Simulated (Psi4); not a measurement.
Level of theory: SAPT0/jun-cc-pVDZ, frozen core run with Psi4.

Psi4 input:

```
molecule {
0 1
C -0.15378396 -0.00203332 0.00267601
Cl 1.64018723 0.02167493 -0.02855628
H -0.50088389 -0.65354729 -0.79350563
H -0.47382594 -0.37762724 0.96981465
H -0.51169343 1.01153292 -0.15042875
--
0 1
F 0.89394351 2.20138775 -2.44046737
C 1.53348936 1.39945464 -3.28036527
F 2.80057189 1.28902305 -2.90648347
F 0.96362383 0.20240317 -3.26949051
F 1.47548385 1.90550078 -4.50442524
units angstrom
symmetry c1
no_reorient
no_com
}
set basis jun-cc-pvdz
set scf_type df
set freeze_core true
energy('sapt0')
```

Part of the output:

```
    SAPT Results
  --------------------------------------------------------------------------------------------------------
    Electrostatics                 -3.04476208 [mEh]      -1.91061705 [kcal/mol]      -7.99402174 [kJ/mol]
      Elst10,r                     -3.04476208 [mEh]      -1.91061705 [kcal/mol]      -7.99402174 [kJ/mol]

    Exchange                        5.26385098 [mEh]       3.30311636 [kcal/mol]      13.82023886 [kJ/mol]
      Exch10                        5.26385098 [mEh]       3.30311636 [kcal/mol]      13.82023886 [kJ/mol]
      Exch10(S^2)                   5.24992892 [mEh]       3.29438013 [kcal/mol]      13.78368648 [kJ/mol]

    Induction                      -0.25510279 [mEh]      -0.16007942 [kcal/mol]      -0.66977229 [kJ/mol]
      Ind20,r                      -2.95402487 [mEh]      -1.85367859 [kcal/mol]      -7.75579123 [kJ/mol]
      Exch-Ind20,r                  2.89027770 [mEh]       1.81367664 [kcal/mol]       7.58842307 [kJ/mol]
      delta HF,r (2)               -0.19135563 [mEh]      -0.12007747 [kcal/mol]      -0.50240413 [kJ/mol]

    Dispersion                     -2.34795293 [mEh]      -1.47336271 [kcal/mol]      -6.16454957 [kJ/mol]
      Disp20                       -2.69827779 [mEh]      -1.69319488 [kcal/mol]      -7.08432737 [kJ/mol]
      Exch-Disp20                   0.35032486 [mEh]       0.21983217 [kcal/mol]       0.91977781 [kJ/mol]
      Disp20 (SS)                  -1.34913890 [mEh]      -0.84659744 [kcal/mol]      -3.54216369 [kJ/mol]
      Disp20 (OS)                  -1.34913890 [mEh]      -0.84659744 [kcal/mol]      -3.54216369 [kJ/mol]
      Exch-Disp20 (SS)              0.19482949 [mEh]       0.12225735 [kcal/mol]       0.51152477 [kJ/mol]
      Exch-Disp20 (OS)              0.15549537 [mEh]       0.09757482 [kcal/mol]       0.40825304 [kJ/mol]

  Total HF                          1.96398611 [mEh]       1.23241989 [kcal/mol]       5.15644483 [kJ/mol]
  Total SAPT0                      -0.38396682 [mEh]      -0.24094281 [kcal/mol]      -1.00810474 [kJ/mol]
```
